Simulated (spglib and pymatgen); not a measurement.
Input:

```yaml
crystal:
  lattice:
    - [6.96272, 0.00000, 0.00000]
    - [-0.13939, 7.12854, 0.00000]
    - [-2.69378, -3.53691, 8.21145]
  atoms:
    - { symbol: Bi, position: [0.22670, 0.59950, 0.47690] }
    - { symbol: Bi, position: [0.77330, 0.40050, 0.52310] }
    - { symbol: Bi, position: [0.27070, 0.22960, 0.69940] }
    - { symbol: Bi, position: [0.72930, 0.77040, 0.30060] }
    - { symbol: Bi, position: [0.19260, 0.82560, 0.90260] }
    - { symbol: Bi, position: [0.80740, 0.17440, 0.09740] }
    - { symbol: P, position: [0.22660, 0.97460, 0.29860] }
    - { symbol: P, position: [0.77340, 0.02540, 0.70140] }
    - { symbol: P, position: [0.68570, 0.63070, 0.90250] }
    - { symbol: P, position: [0.31430, 0.36930, 0.09750] }
    - { symbol: O, position: [0.10360, 0.48140, 0.63840] }
    - { symbol: O, position: [0.89640, 0.51860, 0.36160] }
    - { symbol: O, position: [0.20980, 0.87640, 0.68330] }
    - { symbol: O, position: [0.79020, 0.12360, 0.31670] }
    - { symbol: O, position: [0.06680, 0.98260, 0.14480] }
    - { symbol: O, position: [0.93320, 0.01740, 0.85520] }
    - { symbol: O, position: [0.30210, 0.19040, 0.43990] }
    - { symbol: O, position: [0.69790, 0.80960, 0.56010] }
    - { symbol: O, position: [0.12190, 0.84170, 0.36300] }
    - { symbol: O, position: [0.87810, 0.15830, 0.63700] }
    - { symbol: O, position: [0.40030, 0.88040, 0.23920] }
    - { symbol: O, position: [0.59970, 0.11960, 0.76080] }
    - { symbol: O, position: [0.50290, 0.49590, 0.75150] }
    - { symbol: O, position: [0.49710, 0.50410, 0.24850] }
    - { symbol: O, position: [0.72890, 0.55440, 0.04430] }
    - { symbol: O, position: [0.27110, 0.44560, 0.95570] }
    - { symbol: O, position: [0.62160, 0.84620, 0.96760] }
    - { symbol: O, position: [0.37840, 0.15380, 0.03240] }
    - { symbol: O, position: [0.86760, 0.62030, 0.83820] }
    - { symbol: O, position: [0.13240, 0.37970, 0.16180] }
```

Problem. What is the symmetry of this crystal? Give space group, standard cell and sites.

Solution. Triclinic, point group -1, Pearson symbol aP30; the primitive cell holds 30 atoms. Sites, in one of the equivalent choices of origin:

Space group P-1 (No. 2); a = 6.9627 Å, b = 7.1299 Å, c = 9.3378 Å, α = 111.90°, β = 106.77°, γ = 91.12°

```tsv
atom	site	symmetry	x	y	z
Bi	2i	1	0.2267	0.5995	0.4769
Bi	2i	1	0.2707	0.2296	0.6994
Bi	2i	1	0.8074	0.1744	0.0974
P	2i	1	0.2266	0.9746	0.2986
P	2i	1	0.3143	0.3693	0.0975
O	2i	1	0.1036	0.4814	0.6384
O	2i	1	0.7902	0.1236	0.3167
O	2i	1	0.0668	0.9826	0.1448
O	2i	1	0.3021	0.1904	0.4399
O	2i	1	0.1219	0.8417	0.3630
O	2i	1	0.5997	0.1196	0.7608
O	2i	1	0.4971	0.5041	0.2485
O	2i	1	0.7289	0.5544	0.0443
O	2i	1	0.3784	0.1538	0.0324
O	2i	1	0.1324	0.3797	0.1618
```

The structure is the DFT-relaxed one (GGA, GGA+U or r2SCAN) of Materials Project entry mp-1205424. By spglib and pymatgen, symprec 0.01 Å.
